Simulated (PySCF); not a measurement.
Gas-phase reaction: GeHF₃ + H₂ + 2 Cl → GeCl₂ + 3 HF

Energies from PySCF, thermal terms from the rigid-rotor harmonic-oscillator model, ideal gas at 1 bar. † marks an energy on the PBE0/def2-TZVP geometry and frequencies; other levels use their own. CCSD(T) freezes the core. 6-31G* has spherical d functions here. Open shells (unrestricted): Cl (multiplicity 2); the rest are closed-shell singlets. Spin-orbit splitting is ignored; it lowers the true energy and changes the entropy of Cl. Ge: all electrons, no relativistic terms. GeHF₃: computed as isolated molecules; such fragments, hydroxides, amides, oligomers or adducts are transient or little studied in the gas. CCSD(T) isn't extrapolated to the basis-set limit.

| level | ΔH°(298 K), kJ |
|---|---|
| BLYP/def2-TZVP† | -318 |
| CCSD(T)/def2-SVP† | [?] |
| CCSD(T)/def2-TZVPP† | -294 |
| HF/6-31G* | [?] |
| PBE/def2-SVP | [?] |
| PBE0/def2-TZVP | [?] |
| LDA/def2-TZVP† | -399 |
| ωB97X-V/def2-TZVP† | -284 |

**Question.** What belongs in the gaps?

**Answer.** 
- CCSD(T)/def2-SVP†, ΔH°(298 K), kJ: -234
- HF/6-31G*, ΔH°(298 K), kJ: -61
- PBE/def2-SVP, ΔH°(298 K), kJ: -296
- PBE0/def2-TZVP, ΔH°(298 K), kJ: -324
